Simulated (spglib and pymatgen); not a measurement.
# Ba₅Ho₈Zn₄O₂₁: a form to analyse

Space group I4/m (No. 87); a = b = 13.856 Å, c = 5.740 Å, α = β = γ = 90.00°

```json
[
 {"atom": "Ba", "site": "8h", "symmetry": "m..", "x": "0.4646", "y": "0.1395", "z": "0.0000"},
 {"atom": "Ba", "site": "2a", "symmetry": "4/m..", "x": "0.0000", "y": "0.0000", "z": "0.0000"},
 {"atom": "Ho", "site": "8h", "symmetry": "m..", "x": "0.1419", "y": "0.0887", "z": "0.5000"},
 {"atom": "Ho", "site": "8h", "symmetry": "m..", "x": "0.1681", "y": "0.2474", "z": "0.0000"},
 {"atom": "Zn", "site": "8h", "symmetry": "m..", "x": "0.2503", "y": "0.0405", "z": "0.0000"},
 {"atom": "O", "site": "16i", "symmetry": "1", "x": "0.2570", "y": "0.1485", "z": "0.2485"},
 {"atom": "O", "site": "16i", "symmetry": "1", "x": "0.0481", "y": "0.1776", "z": "0.2505"},
 {"atom": "O", "site": "8h", "symmetry": "m..", "x": "0.0381", "y": "0.3715", "z": "0.0000"},
 {"atom": "O", "site": "2b", "symmetry": "4/m..", "x": "0.0000", "y": "0.0000", "z": "0.5000"}
]
```

Problem. With the formal charges Ba +2, Ho +3, Zn +2, O -2, give the electrostatic site potentials and the Ewald energy per formula unit.

Solution. Ewald energy -996.68 eV per Ba5Ho8Zn4O21 (-96165 kJ/mol). Potentials: Ba (8h) -18.54 V, Ba (2a) -16.99 V, Ho (8h at 0.142, 0.089, 0.500) -30.26 V, Ho (8h at 0.168, 0.247, 0.000) -30.50 V, Zn (8h) -24.55 V, O (16i at 0.257, 0.149, 0.248) 21.51 V, O (16i at 0.048, 0.178, 0.251) 21.57 V, O (8h) 18.92 V, O (2b) 22.34 V (zero of potential: the cell average). This is the point-charge term alone, without repulsion, polarisation or covalency.

Coordinates from mp-6795 of the Materials Project (computed, not measured). Worked out with spglib and pymatgen to 0.01 Å.
